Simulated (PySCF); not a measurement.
Gas-phase reaction: SnH4 + 2 C5H8 (cyclic) → Sn(CH3)4 + 2 C3H4 (cyclic)

Energies from PySCF, thermal terms from the rigid-rotor harmonic-oscillator model, ideal gas at 1 bar. † marks an energy on the PBE0/def2-TZVP geometry and frequencies. MP2 and CCSD(T) freeze the core. All species are closed-shell singlets. Sn: scalar-relativistic def2 core potential, no spin-orbit coupling. MP2 isn't extrapolated to the basis-set limit. CCSD(T) isn't extrapolated to the basis-set limit.

```json
[
 {"level": "BLYP/def2-TZVP†", "ΔH°(298 K), kJ": "(withheld)"},
 {"level": "CCSD(T)/def2-SVP†", "ΔH°(298 K), kJ": "378"},
 {"level": "HF/def2-TZVP†", "ΔH°(298 K), kJ": "363"},
 {"level": "MP2/def2-SVP†", "ΔH°(298 K), kJ": "(withheld)"},
 {"level": "PBE/def2-TZVP†", "ΔH°(298 K), kJ": "(withheld)"},
 {"level": "ωB97X-V/def2-TZVP†", "ΔH°(298 K), kJ": "337"}
]
```

Question: Some entries are withheld; supply them.

Answer: 
- BLYP/def2-TZVP†, ΔH°(298 K), kJ: 293
- MP2/def2-SVP†, ΔH°(298 K), kJ: 360
- PBE/def2-TZVP†, ΔH°(298 K), kJ: 315
